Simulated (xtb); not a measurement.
Job for xtb: GFN2-xTB on ClHSeTe (SMILES Cl[Te][SeH]), a point of a torsion scan.

```
$ xtb mol.xyz --gfn 2 --opt vtight --chrg 0 --uhf 0 --input xcontrol
4

Cl     2.40236123    -0.77480150     0.13894358
Te     0.95387495     1.09186946    -0.26762806
Se    -1.46112889     0.50491246     0.38103399
H     -2.46664309     1.27436500    -0.48328112
$constrain
  force constant=1.0
  dihedral: 1,2,3,4,210.0
$end
```

The log:

```
[...]
           -------------------------------------------------
          |                Calculation Setup                |
           -------------------------------------------------



           -------------------------------------------------
          |                 G F N 2 - x T B                 |
           -------------------------------------------------

        Reference                      10.1021/acs.jctc.8b01176
      * Hamiltonian:
        H0-scaling (s, p, d)           1.850000    2.230000    2.230000
        zeta-weighting                 0.500000
      * Dispersion:
        s8                             2.700000
        a1                             0.520000
        a2                             5.000000
        s9                             5.000000
      * Repulsion:
        kExp                           1.500000    1.000000
        rExp                           1.000000
      * Coulomb:
        alpha                          2.000000
        third order                    shell-resolved
        anisotropic                    true
        a3                             3.000000
        a5                             4.000000
        cn-shift                       1.200000
        cn-exp                         4.000000
        max-rad                        5.000000


          ...................................................
          :                      SETUP                      :
          :.................................................:
          :  # basis functions                  31          :
          :  # atomic orbitals                  28          :
          :  # shells                           10          :
          :  # electrons                        20          :
          :  max. iterations                   250          :
          :  Hamiltonian                  GFN2-xTB          :
          :  restarted?                      false          :
          :  GBSA solvation                  false          :
          :  PC potential                    false          :
          :  electronic temp.          300.0000000     K    :
          :  accuracy                    1.0000000          :
          :  -> integral cutoff          0.2500000E+02      :
          :  -> integral neglect         0.1000000E-07      :
          :  -> SCF convergence          0.1000000E-05 Eh   :
          :  -> wf. convergence          0.1000000E-03 e    :
          :  Broyden damping             0.4000000          :
          :  net charge                          0          :
          :  unpaired electrons                  0          :
          ...................................................

 iter      E             dE          RMSdq      gap      omega  full diag
   1    -11.3670444 -0.113670E+02  0.109E+01    2.03       0.0  T
   2    -11.3637928  0.325156E-02  0.778E+00    1.98       1.0  T
   3    -11.2583852  0.105408E+00  0.958E+00    1.75       1.0  T
   4    -11.3680685 -0.109683E+00  0.139E+00    1.99       1.0  T
   5    -11.3688992 -0.830635E-03  0.393E-01    2.00       1.0  T
   6    -11.3689027 -0.351854E-05  0.433E-01    2.00       1.0  T
   7    -11.3689568 -0.541520E-04  0.317E-01    2.01       1.0  T
   8    -11.3690180 -0.611643E-04  0.775E-02    2.01       1.0  T
   9    -11.3690191 -0.115503E-05  0.861E-02    2.02       1.0  T
  10    -11.3690242 -0.505634E-05  0.248E-02    2.02       2.0  T
  11    -11.3690246 -0.444588E-06  0.980E-03    2.02       5.1  T
  12    -11.3690247 -0.894586E-07  0.304E-03    2.02      16.4  T
  13    -11.3690247 -0.484105E-08  0.940E-04    2.02      53.2  T
  14    -11.3690247 -0.600638E-09  0.648E-04    2.02      77.1  T

   *** convergence criteria satisfied after 14 iterations ***

         #    Occupation            Energy/Eh            Energy/eV
      -------------------------------------------------------------
         1        2.0000           -1.0709173             -29.1411
       ...           ...                  ...                  ...
         4        2.0000           -0.4970674             -13.5259
         5        2.0000           -0.4902804             -13.3412
         6        2.0000           -0.4616477             -12.5621
         7        2.0000           -0.4589770             -12.4894
         8        2.0000           -0.4325729             -11.7709
         9        2.0000           -0.4123478             -11.2206
        10        2.0000           -0.3775596             -10.2739 (HOMO)
        11                         -0.3034293              -8.2567 (LUMO)
        12                         -0.2634747              -7.1695
        13                         -0.2127285              -5.7886
        14                         -0.0238135              -0.6480
        15                         -0.0151192              -0.4114
       ...                                ...                  ...
        28                          0.8549736              23.2650
      -------------------
[...]
      -13.4097
         6        2.0000           -0.4692502             -12.7689
         7        2.0000           -0.4641074             -12.6290
         8        2.0000           -0.4375982             -11.9077
         9        2.0000           -0.4131729             -11.2430
        10        2.0000           -0.3752453             -10.2109 (HOMO)
        11                         -0.2756058              -7.4996 (LUMO)
        12                         -0.2622178              -7.1353
        13                         -0.1900300              -5.1710
        14                         -0.0265091              -0.7213
        15                         -0.0122139              -0.3324
       ...                                ...                  ...
        28                          1.0139539              27.5911
      -------------------------------------------------------------
                  HL-Gap            0.0996395 Eh            2.7113 eV
             Fermi-level           -0.3254255 Eh           -8.8553 eV

 SCC (total)                   0 d,  0 h,  0 min,  0.002 sec
 SCC setup                      ...        0 min,  0.000 sec (  2.544%)
 Dispersion                     ...        0 min,  0.000 sec (  0.344%)
 classical contributions        ...        0 min,  0.000 sec (  0.174%)
 integral evaluation            ...        0 min,  0.001 sec ( 30.308%)
 iterations                     ...        0 min,  0.000 sec ( 19.743%)
 molecular gradient             ...        0 min,  0.001 sec ( 44.639%)
 printout                       ...        0 min,  0.000 sec (  2.006%)

         :::::::::::::::::::::::::::::::::::::::::::::::::::::
         ::                     SUMMARY                     ::
         :::::::::::::::::::::::::::::::::::::::::::::::::::::
         :: total energy             -11.374647752220 Eh    ::
         :: gradient norm              0.000031166934 Eh/a0 ::
         :: HOMO-LUMO gap              2.711329088786 eV    ::
         ::.................................................::
         :: SCC energy               -11.385773070860 Eh    ::
         :: -> isotropic ES            0.005939824593 Eh    ::
         :: -> anisotropic ES          0.000163750984 Eh    ::
         :: -> anisotropic XC          0.000230807770 Eh    ::
         :: -> dispersion             -0.003460190284 Eh    ::
         :: repulsion energy           0.011106732062 Eh    ::
         :: add. restraining           0.000018586578 Eh    ::
         :: total charge              -0.000000000000 e     ::
         :::::::::::::::::::::::::::::::::::::::::::::::::::::

           -------------------------------------------------
          |                Property Printout                |
           -------------------------------------------------

    * Orbital Energies and Occupations

         #    Occupation            Energy/Eh            Energy/eV
      -------------------------------------------------------------
         1        2.0000           -1.0730038             -29.1979
         2        2.0000           -0.8602160             -23.4077
         3        2.0000           -0.7613857             -20.7184
         4        2.0000           -0.5009036             -13.6303
         5        2.0000           -0.4927983             -13.4097
         6        2.0000           -0.4692502             -12.7689
         7        2.0000           -0.4641074             -12.6290
         8        2.0000           -0.4375982             -11.9077
         9        2.0000           -0.4131729             -11.2430
        10        2.0000           -0.3752453             -10.2109 (HOMO)
        11                         -0.2756058              -7.4996 (LUMO)
        12                         -0.2622178              -7.1353
        13                         -0.1900300              -5.1710
        14                         -0.0265091              -0.7213
        15                         -0.0122139              -0.3324
        16                         -0.0062264              -0.1694
        17                         -0.0009182              -0.0250
        18                          0.0021983               0.0598
        19                          0.0026305               0.0716
        20                          0.0026978               0.0734
        21                          0.0140999               0.3837
       ...                                ...                  ...
        28                          1.0139539              27.5911
      -------------------------------------------------------------
                  HL-Gap            0.0996395 Eh            2.7113 eV
             Fermi-level           -0.3254255 Eh           -8.8553 eV

     #   Z          covCN         q      C6AA      α(0)
     1  17 Cl       0.824    -0.115   102.663    15.500
     2  52 Te       1.719     0.152   409.687    37.420
     3  34 Se       1.821    -0.182   241.852    27.099
     4   1 H        0.925     0.145     1.425     1.867

 Mol. C6AA /au·bohr⁶  :       2210.958380
 Mol. C8AA /au·bohr⁸  :     163213.992685
 Mol. α(0) /au        :         81.886108


Wiberg/Mayer (AO) data.
largest (>0.10) Wiberg bond orders for each atom

 ---------------------------------------------------------------------------
     #   Z sym  total        # sym  WBO       # sym  WBO       # sym  WBO
Note: The following floating-point exceptions are signalling: IEEE_UNDERFLOW_FLAG IEEE_DENORMAL
normal termination of xtb
 ---------------------------------------------------------------------------
     1  17 Cl   1.292 --     2 Te   1.244
     2  52 Te   2.449 --     1 Cl   1.244     3 Se   1.187
     3  34 Se   2.184 --     2 Te   1.187     4 H    0.954
     4   1 H    0.979 --     3 Se   0.954
 ---------------------------------------------------------------------------

Topologies differ in total number of bonds
Writing topology from bond orders to xtbtopo.mol

molecular dipole:
                 x           y           z       tot (Debye)
 q only:       -0.305       0.711      -0.403
   full:        0.135       0.841      -0.559       2.590
molecular quadrupole (traceless):
                xx          xy          yy          xz          yz          zz
 q only:       -0.912       0.311       1.377       1.007      -0.877      -0.465
  q+dip:       -3.885       0.356       3.321       2.239      -1.470       0.564
   full:       -1.884      -0.072       3.364       1.882      -2.981      -1.480

           -------------------------------------------------
          |                Geometry Summary                 |
           -------------------------------------------------

      molecular mass/u    :      243.0233934
   center of mass at/Å    :        0.2980063       0.6692762      -0.0050816
  moments of inertia/u·Å² :        0.1299837E+03   0.3939001E+03   0.5228397E+03
rotational constants/cm⁻¹ :        0.1296904E+00   0.4279672E-01   0.3224245E-01

 * 2 selected distances

     #   Z          #   Z                                           value/Å
     1  17 Cl       2  52 Te                                      2.3278651 (max)
     3  34 Se       4   1 H                                       1.4440617 (min)

 * 2 distinct bonds (by element types)

   Z      Z             #   av. dist./Å        max./Å        min./Å
   1 H   34 Se          1     1.4440617     1.4440617     1.4440617
  17 Cl  52 Te          1     2.3278651     2.3278651     2.3278651


optimized geometry written to: xtbopt.xyz


           -------------------------------------------------
          | TOTAL ENERGY              -11.374647752220 Eh   |
          | GRADIENT NORM               0.000031166934 Eh/α |
          | HOMO-LUMO GAP               2.711329088786 eV   |
           -------------------------------------------------

------------------------------------------------------------------------
------------------------------------------------------------------------
 total:
 SCF:
 ANC optimizer:
```

The run finished.

Warnings raised: the energy holds the restraint's term.

Cost: about 0.05 core-seconds (a rough figure).
